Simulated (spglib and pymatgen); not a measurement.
TlAgTe: one structure

Space group Pnma (No. 62); a = 8.760 Å, b = 4.908 Å, c = 7.959 Å, α = β = γ = 90.00°

```json
[
 {"atom": "Tl", "site": "4c", "symmetry": ".m.", "x": "0.4872", "y": "0.2500", "z": "0.3190"},
 {"atom": "Ag", "site": "4c", "symmetry": ".m.", "x": "0.1686", "y": "0.2500", "z": "0.5870"},
 {"atom": "Te", "site": "4c", "symmetry": ".m.", "x": "0.1865", "y": "0.7500", "z": "0.4028"}
]
```

List the strongest reflections for Cu Kα radiation (λ = 1.54184 Å).

Simulated powder pattern, Cu Kα, λ = 1.54184 Å (kinematic, ideal powder, no thermal factors, no anomalous dispersion; the 30 strongest lines at most, above 1 %, up to 2θ = 90°):

```
2θ (°)  d (Å)  I/Imax (%)          hkl
------  -----  ----------  -----------
29.55   3.023         100        (211)
30.35   2.945          24        (202)
30.67   2.915          82        (112)
32.67   2.741          42        (301)
35.35   2.539          15        (103)
36.62   2.454          40        (020)
38.58   2.334          29        (013)
46.23   1.964          11        (303)
46.84   1.940          17        (411)
48.27   1.885          13        (222)
49.88   1.828          25        (321)
50.58   1.804         5.4        (114)
51.81   1.765          10        (123)
58.97   1.566         7.4        (105)
59.27   1.559          27        (314)
60.37   1.533          10        (323)
60.77   1.524          17        (512)
61.63   1.505          13        (231)
62.27   1.491          11        (132)
63.74   1.460         6.0        (600)
67.23   1.393         5.5        (033)
71.45   1.320         8.6  (125)+(612)
74.78   1.270         4.8        (206)
75.82   1.255         7.3        (620)
77.05   1.238         5.6        (613)
83.32   1.160          10        (334)
84.63   1.145         7.0        (532)
86.26   1.128         6.9  (226)+(107)
87.00   1.120         5.2        (341)
88.21   1.108         5.3        (017)
```

Coordinates from mp-5874 of the Materials Project (computed, not measured). Worked out with spglib and pymatgen to 0.01 Å.
